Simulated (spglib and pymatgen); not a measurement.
Space group P-6m2 (No. 187); a = 3.683 Å, b = 3.683 Å, c = 5.841 Å, α = 90.00°, β = 90.00°, γ = 120.00°

```
atom  site  symmetry       x       y       z
----  ----  --------  ------  ------  ------
Tb      1a      -6m2  0.0000  0.0000  0.0000
Nd      1d      -6m2  0.3333  0.6667  0.5000
```

The cell is strained by -2 % along [110]; perpendicular directions and fractional coordinates are kept.

Task: What space group results, and how do the sites split?

Result: Orthorhombic, point group mm2 (order 4, from 12), Pearson symbol oS4. Sites in one of the equivalent settings:

Space group Amm2 (No. 38); a = 5.8414 Å, b = 3.6089 Å, c = 6.3784 Å, α = 90.00°, β = 90.00°, γ = 90.00°

```tsv
atom	site	symmetry	x	y	z
Tb	2a	mm2	0.0000	0.0000	0.0000
Nd	2b	mm2	0.5000	0.5000	0.1667
```

The structure is the DFT-relaxed one (GGA, GGA+U or r2SCAN) of Materials Project entry mp-1187356. Worked out with spglib and pymatgen to 0.01 Å.
